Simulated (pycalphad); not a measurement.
Computed with pycalphad from the COST 507 light-alloy database (1999), at 1 atm. The data set is of 1999 and partly superseded. Kinetics are ignored, which matters at the lower temperatures.

**Ta-20.9Ti (at.%): equilibrium cooling sequence**

| T (°C) | phases above | phases below |
|---|---|---|
| 2683.1 | liquid | bcc + liquid |
| 2455.4 | bcc + liquid | bcc |
| 445.9 | bcc | bcc + hcp |

Changes were sought between steps of 75 K, so a narrower field can be missed.
